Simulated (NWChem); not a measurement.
# CH3Cl2Sc; SMILES [CH3][Sc]([Cl])[Cl]

```xyz
7

Sc     0.2105    -0.0007     0.0147
Cl    -0.7822    -2.0577    -0.0050
Cl    -0.7895     2.0522    -0.0050
C      2.3445     0.0095    -0.0081
H      2.7563     0.8454     0.5858
H      2.7061     0.1426    -1.0462
H      2.7699    -0.9368     0.3701
```
Atoms are numbered in this order, from 1.

All runs: NWChem. The geometry was optimised at PBE0/def2-SVP. Ions are spin-unrestricted doublets at the neutral geometry; other ion states weren't tried.

For level PBE0/def2-SVP:

```
Item                                   Result
-------------------------------------  ------
vertical ionisation energy, ΔSCF (eV)    9.89
−ε(HOMO) (eV)                            7.76
```

### Question
What are these values for level PBE/def2-SVP?

### Answer
- vertical ionisation energy, ΔSCF (eV) = 9.53
- −ε(HOMO) (eV) = 6.30
